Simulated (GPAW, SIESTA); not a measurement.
A GPAW input for a self-consistent single point of Y₃Mg (P1, 4 atoms in the cell) (DFT LDA (Perdew-Wang 92), plane waves, GPAW PAW datasets LDA (gpaw-data 1.0.1)):

```python
from ase import Atoms
from ase.units import GPa
from gpaw import GPAW

atoms = Atoms(['Y', 'Y', 'Y', 'Mg'],
              cell=[[3.536430, 0.000000, 0.000000],
                    [-1.768215, 3.062638, 0.000000],
                    [0.000000, 0.000000, 11.471280]],
              scaled_positions=[[0.001276, 0.000442, 0.498294],
                                [0.335985, 0.662958, 0.247710],
                                [0.332986, 0.674694, 0.751811],
                                [-0.003581, -0.004760, 0.002184]],
              pbc=True)

calc = GPAW(mode={'name': 'pw', 'ecut': 850},
            xc='LDA',
            kpts={'size': (6, 6, 2), 'gamma': True},
            occupations={'name': 'fermi-dirac', 'width': 0.1},
            nbands=-8,
            convergence={'density': 1e-05, 'energy': 1e-05},
            symmetry={'symmorphic': False, 'tolerance': 0.0005},
            maxiter=100)

atoms.calc = calc

energy = atoms.get_potential_energy()
print('Energy (eV):', round(energy, 6))
forces = atoms.get_forces()
print('Forces (eV/Ang):')
print(forces.round(5))
stress = atoms.get_stress()
print('Stress (GPa, Voigt):', (stress / GPa).round(4))
```

Problem. Give the SIESTA input for the same structure, mesh, smearing and functional.

Solution. One input that does it (others would too):

```
# files in the folder: Y.psml Mg.psml (PseudoDojo LDA standard)
SystemName  Y3Mg
SystemLabel y3mg

NumberOfAtoms                4
NumberOfSpecies              2
%block ChemicalSpeciesLabel
  1 39 Y
  2 12 Mg
%endblock ChemicalSpeciesLabel
LatticeConstant              3.536430 Ang
%block LatticeVectors
     1.000000000    0.000000000    0.000000000
    -0.500000000    0.866025342    0.000000000
     0.000000000    0.000000000    3.243745811
%endblock LatticeVectors
AtomicCoordinatesFormat      Ang
%block AtomicCoordinatesAndAtomicSpecies
     0.003730934    0.001353686    5.716069996  1
     0.015935154    2.030400363    2.841550769  1
    -0.015422371    2.066343483    8.624234488  1
    -0.004247252   -0.014578157    0.025053276  2
%endblock AtomicCoordinatesAndAtomicSpecies

XC.functional                LDA
XC.authors                   PW92
PAO.BasisSize                DZP
PAO.EnergyShift              0.01 Ry
MeshCutoff                   300 Ry
%block kgrid.MonkhorstPack
    6   0   0  0.0
    0   6   0  0.0
    0   0   2  0.0
%endblock kgrid.MonkhorstPack
OccupationFunction           FD
ElectronicTemperature        1160.45 K

MaxSCFIterations             150
SCF.Mixer.Method             Broyden
SCF.Mixer.Weight             0.25
SCF.Mixer.History            6
SCF.DM.Tolerance             1.0E-05
Diag.ParallelOverK           true
WriteForces                  true
```

Basis settings and potentials, where a program has them, do not carry over. This input uses DFT, LDA PW92, numerical atomic orbitals DZP, PseudoDojo LDA standard norm-conserving potentials (rewritten from UPF to PSML). LDA parametrisations can differ slightly between programs.

The starting cell comes from a database of computed structures (which also holds hypothetical and non-ambient phases and stackings), without a prior relaxation at this level. Its atoms were displaced at random from the sites of space group no. 187.
